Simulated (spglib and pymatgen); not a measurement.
Space group P2₁2₁2₁ (No. 19); a = 4.8968 Å, b = 5.7157 Å, c = 13.9632 Å, α = β = γ = 90.00°

| atom | site | symmetry | x | y | z |
|---|---|---|---|---|---|
| Ba | 4a | 1 | 0.7757 | 0.3398 | 0.1583 |
| Cr | 4a | 1 | 0.3250 | 0.1471 | 0.5841 |
| F | 4a | 1 | 0.0259 | 0.1028 | 0.0131 |
| F | 4a | 1 | 0.3245 | 0.0744 | 0.1705 |
| F | 4a | 1 | 0.3072 | 0.6008 | 0.1610 |
| F | 4a | 1 | 0.1295 | 0.3470 | 0.3327 |
| F | 4a | 1 | 0.0088 | 0.1288 | 0.4989 |

### Question
With the formal charges Ba +2, Cr +3, F -1, give the electrostatic site potentials and the Ewald energy per formula unit.

### Answer
Ewald energy -92.87 eV per BaCrF5 (-8961 kJ/mol). Potentials: Ba (4a) -17.57 V, Cr (4a) -30.59 V, F (4a at 0.026, 0.103, 0.013) 11.28 V, F (4a at 0.325, 0.074, 0.171) 11.03 V, F (4a at 0.307, 0.601, 0.161) 11.04 V, F (4a at 0.130, 0.347, 0.333) 11.24 V, F (4a at 0.009, 0.129, 0.499) 14.24 V (zero of potential: the cell average). This is the point-charge term alone, without repulsion, polarisation or covalency.

Structure: Materials Project mp-541031, relaxed with DFT. (spglib and pymatgen; tolerance 0.01 Å.)
